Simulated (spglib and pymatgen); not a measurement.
**K(CrS2)2 in P2/m**

Space group P2/m (No. 10); a = 5.8732 Å, b = 3.4831 Å, c = 7.6501 Å, α = 90.00°, β = 90.28°, γ = 90.00°

| atom | site | symmetry | x | y | z |
|---|---|---|---|---|---|
| K | 1d | 2/m | 0.5000 | 0.0000 | 0.0000 |
| Cr | 1f | 2/m | 0.0000 | 0.5000 | 0.5000 |
| Cr | 1g | 2/m | 0.5000 | 0.0000 | 0.5000 |
| S | 2m | m | 0.1622 | 0.0000 | 0.3255 |
| S | 2n | m | 0.6633 | 0.5000 | 0.3252 |

Question: Decompose the zone-centre vibrations into irreducible representations and say which are IR or Raman active.

Answer: Point group 2/m, 7 atoms in the primitive cell, 21 modes. Γ = 4Ag + 2Bg + 5Au + 10Bu. Acoustic: Au + 2Bu. IR active: 4Au + 8Bu. Raman active: 4Ag + 2Bg. Silent: none. (Labels as in phonopy's character tables, standard setting.)

Question: Can this crystal be polar, piezoelectric or chiral, and how many independent tensor components has it?

Answer: 
- Point group: 2/m
- Centre of inversion: yes
- Chiral (Sohncke) group: no
- Spontaneous polarisation: forbidden
- Dielectric tensor: 4 independent; non-zero ε11, ε22, ε33, ε13
- Piezoelectric tensor: all zero
- Elastic tensor: 13 independent; non-zero C11, C12, C13, C15, C22, C23, C25, C33, C35, C44, C46, C55, C66

(Cartesian frame: b along y, a along x; Voigt indices.)

Structure: Materials Project mp-1238894, relaxed with DFT. (spglib and pymatgen; tolerance 0.01 Å.)
